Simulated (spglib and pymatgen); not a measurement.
A powder of CsK$_{3}$ is hexagonal.

Simulated powder pattern, Cu Kα, λ = 1.54184 Å (kinematic, ideal powder, no thermal factors, no anomalous dispersion; the 18 strongest lines at most, above 1 %, up to 2θ = 90°):

```csv
2θ (°),I/Imax (%)
10.24,9.1
14.90,35
17.79,15
20.57,23
21.66,27
23.28,100
28.17,9.9
29.46,11
30.05,17
36.03,20
38.99,24
39.19,7.0
42.43,25
43.34,17
54.13,8.6
57.59,14
58.26,9.1
66.75,8.7
```

Problem. Assign Miller indices and find the cell.

Solution. Centring P, a = b = 9.970 Å, c = 8.204 Å, α = β = 90.00°, γ = 120.00°. Lines: 10.24° (1 0 -1 0), 14.90° (1 0 -1 1), 17.79° (1 1 -2 0), 20.57° (2 0 -2 0), 21.66° (0002), 23.28° (2 0 -2 1), 28.17° (1 1 -2 2), 29.46° (2 1 -3 1), 30.05° (2 0 -2 2), 36.03° (2 2 -4 0), 38.99° (2 0 -2 3), 39.19° (3 1 -4 1), 42.43° (2 2 -4 2), 43.34° (4 0 -4 1), 54.13° (4 0 -4 3), 57.59° (4 2 -6 1), 58.26° (2 2 -4 4), 66.75° (4 2 -6 3). The structure behind the pattern has space group P6₃/mmc (No. 194); the lines alone need not fix it.

Structure: Materials Project mp-1185558, relaxed with DFT. Analysis: spglib and pymatgen, 0.01 Å.
